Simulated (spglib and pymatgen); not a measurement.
## LiPb3 in I4/mmm

Space group I4/mmm (No. 139); a = 4.7803 Å, b = 4.7803 Å, c = 9.7812 Å, α = 90.00°, β = 90.00°, γ = 90.00°

| atom | site | symmetry | x | y | z |
|---|---|---|---|---|---|
| Li | 2a | 4/mmm | 0.0000 | 0.0000 | 0.0000 |
| Pb | 4d | -4m2 | 0.0000 | 0.5000 | 0.2500 |
| Pb | 2b | 4/mmm | 0.0000 | 0.0000 | 0.5000 |

The cell is strained by +2 % along [001]; perpendicular directions and fractional coordinates are kept.

Which space group has the crystal after this change?

Tetragonal, point group 4/mmm (order 16, from 16), Pearson symbol tI8. (No energy is implied.) Sites in one of the equivalent settings:

Space group I4/mmm (No. 139); a = 4.7803 Å, b = 4.7803 Å, c = 9.9768 Å, α = 90.00°, β = 90.00°, γ = 90.00°

```tsv
atom	site	symmetry	x	y	z
Li	2a	4/mmm	0.0000	0.0000	0.0000
Pb	4d	-4m2	0.0000	0.5000	0.2500
Pb	2b	4/mmm	0.0000	0.0000	0.5000
```

The structure is the DFT-relaxed one (GGA, GGA+U or r2SCAN) of Materials Project entry mp-1185275. Analysis: spglib and pymatgen, 0.01 Å.
